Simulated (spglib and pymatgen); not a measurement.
Simulated powder pattern, Cu Kα, λ = 1.54184 Å (kinematic, ideal powder, no thermal factors, no anomalous dispersion; the 14 strongest lines at most, above 1 %, up to 2θ = 90°):

```json
[
 {"2θ (°)": "27.86", "I/Imax (%)": "45"},
 {"2θ (°)": "30.27", "I/Imax (%)": "17"},
 {"2θ (°)": "30.65", "I/Imax (%)": "100"},
 {"2θ (°)": "31.79", "I/Imax (%)": "84"},
 {"2θ (°)": "32.51", "I/Imax (%)": "27"},
 {"2θ (°)": "41.61", "I/Imax (%)": "18"},
 {"2θ (°)": "45.56", "I/Imax (%)": "20"},
 {"2θ (°)": "46.12", "I/Imax (%)": "14"},
 {"2θ (°)": "46.39", "I/Imax (%)": "22"},
 {"2θ (°)": "51.82", "I/Imax (%)": "16"},
 {"2θ (°)": "52.30", "I/Imax (%)": "15"},
 {"2θ (°)": "54.74", "I/Imax (%)": "15"},
 {"2θ (°)": "57.57", "I/Imax (%)": "15"},
 {"2θ (°)": "80.52", "I/Imax (%)": "20"}
]
```

Question: Which structure gives this pattern?
A. GaAs, F-43m (No. 216), a = b = c = 5.7502 Å, α = β = γ = 90.00°
B. CsGa3, I-4m2 (No. 119), a = b = 6.4040 Å, c = 15.2555 Å, α = β = γ = 90.00°
C. CsCl, Pm-3m (No. 221), a = b = c = 4.1437 Å, α = β = γ = 90.00°
D. GaSb, F-43m (No. 216), a = b = c = 6.1372 Å, α = β = γ = 90.00°

Answer: B, CsGa3, I-4m2 (No. 119), a = b = 6.4040 Å, c = 15.2555 Å, α = β = γ = 90.00°

Other candidates: GaSb, DFT-relaxed, Materials Project mp-1156; CsCl, DFT-relaxed, Materials Project mp-22865; GaAs, DFT-relaxed, Materials Project mp-2534.

The structure is the DFT-relaxed one (GGA, GGA+U or r2SCAN) of Materials Project entry mp-574338. (spglib and pymatgen; tolerance 0.01 Å.)
